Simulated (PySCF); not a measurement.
Gas-phase reaction: 4 InH + C4H10 (n-butane) = 4 InH3 + C4H2

Computed with PySCF (xtb for GFN2) and rigid-rotor harmonic-oscillator thermochemistry at 1 bar. S°(298 K) at PBE0/def2-TZVP differs from the NASA 1993 table for C4H10 (n-butane) (-9 J/mol/K); whether the harmonic model or the table's entry is off was not settled. † marks an energy on the PBE0/def2-TZVP geometry and frequencies; other levels use their own. CCSD(T) freezes the core. All species are closed-shell singlets. In: scalar-relativistic def2 core potential, no spin-orbit coupling. InH, InH3: computed as isolated molecules; such fragments, hydroxides, amides, oligomers or adducts are transient or little studied in the gas. CCSD(T) isn't extrapolated to the basis-set limit. The harmonic model lacks anharmonicity and excited electronic states, which grow with temperature; levels with a mode under 35 cm⁻¹ are left out. Internal rotation in C4H10 (n-butane) is treated as a harmonic vibration of one conformer, which makes the entropy rough.

ΔH° and ΔS° at 298 K: BLYP/def2-TZVP† 588 kJ, 32 J/K; CCSD(T)/def2-SVP† 592 kJ, 32 J/K; GFN2-xTB 865 kJ, 38 J/K; HF/def2-TZVP† 568 kJ, 32 J/K.

Q: With the heat capacities included, give log10 K (1 bar) at 1200, 1600, 1800, 2000, 2500 K from BLYP/def2-TZVP†, CCSD(T)/def2-SVP†, GFN2-xTB, HF/def2-TZVP†.

A: 
| T (K) | BLYP/def2-TZVP† | CCSD(T)/def2-SVP† | GFN2-xTB | HF/def2-TZVP† |
|---|---|---|---|---|
| 1200 | -22.5 | -22.6 | -34.0 | -21.6 |
| 1600 | -15.7 | -15.8 | -24.1 | -15.0 |
| 1800 | -13.4 | -13.5 | -20.8 | -12.8 |
| 2000 | -11.6 | -11.7 | -18.1 | -11.1 |
| 2500 | -8.3 | -8.4 | -13.3 | -7.9 |
